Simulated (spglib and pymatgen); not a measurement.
This cell was written in a non-standard basis with a shifted origin.

```
CELL_PARAMETERS angstrom
      0.83068     9.40890    -3.90570
     -1.57110    -2.17219    -2.33316
     -3.91187    -2.00092     4.49705
ATOMIC_POSITIONS crystal
  O  0.05810 0.21949 0.23984
  O  0.32180 0.98319 0.61178
  O  0.86472 0.02611 0.68890
  O  0.16167 0.82306 0.04634
  O  0.52668 0.18807 0.23011
  O  0.17918 0.34057 0.76439
  O  0.38406 0.54545 0.38272
  O  0.84114 0.50253 0.30560
  O  0.54419 0.70558 0.94816
  O  0.64776 0.30915 0.75466
  V  0.07742 0.23881 0.96352
  V  0.25569 0.41708 0.59494
  V  0.45017 0.11156 0.39956
  V  0.62844 0.28983 0.03098
```

Determine the space group and list the independent atoms.

Monoclinic, point group 2/m, Pearson symbol mP14; the primitive cell holds 14 atoms. Sites, in one of the equivalent choices of origin:

Space group P2₁/m (No. 11); a = 6.2873 Å, b = 3.5539 Å, c = 7.2174 Å, α = 90.00°, β = 90.14°, γ = 90.00°

| atom | site | symmetry | x | y | z |
|---|---|---|---|---|---|
| V | 2e | m | 0.2582 | 0.7500 | 0.2755 |
| V | 2e | m | 0.1949 | 0.2500 | 0.9028 |
| O | 2e | m | 0.2596 | 0.2500 | 0.1913 |
| O | 2e | m | 0.0374 | 0.2500 | 0.7052 |
| O | 2e | m | 0.5591 | 0.7500 | 0.1737 |
| O | 2e | m | 0.8543 | 0.2500 | 0.0311 |
| O | 2e | m | 0.6799 | 0.2500 | 0.5118 |

Structure: Materials Project mp-510568, relaxed with DFT. (spglib and pymatgen; tolerance 0.01 Å.)
